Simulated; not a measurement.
# NiO structure problem

```cif
data_Ni4O4
_chemical_formula_sum 'O4 Ni4'
_space_group_name_H-M_alt 'F-43m'
_space_group_IT_number 216
_space_group_name_Hall 'F -4 2 3'
_cell_length_a 4.44416
_cell_length_b 4.44416
_cell_length_c 4.44416
_cell_angle_alpha 90.000
_cell_angle_beta 90.000
_cell_angle_gamma 90.000
loop_
_atom_site_label
_atom_site_type_symbol
_atom_site_symmetry_multiplicity
_atom_site_Wyckoff_symbol
_atom_site_fract_x
_atom_site_fract_y
_atom_site_fract_z
_atom_site_occupancy
O1 O 4 d 0.75000 0.75000 0.75000 1
Ni1 Ni 4 a 0.00000 0.00000 0.00000 1
```

With the formal charges Ni +2, O -2, give the electrostatic site potentials and the Ewald energy per formula unit.

Ewald energy -49.03 eV per NiO (-4731 kJ/mol). Potentials: O (4d) 24.51 V, Ni (4a) -24.51 V (zero of potential: the cell average). This is the point-charge term alone, without repulsion, polarisation or covalency.

Cell and atoms are relaxed ones (HSE06, magnetic, in a state not proven the lowest, no dispersion term). This is a model phase: the elements were set into a structure type, and it need not exist. Worked out with spglib and pymatgen to 0.01 Å.
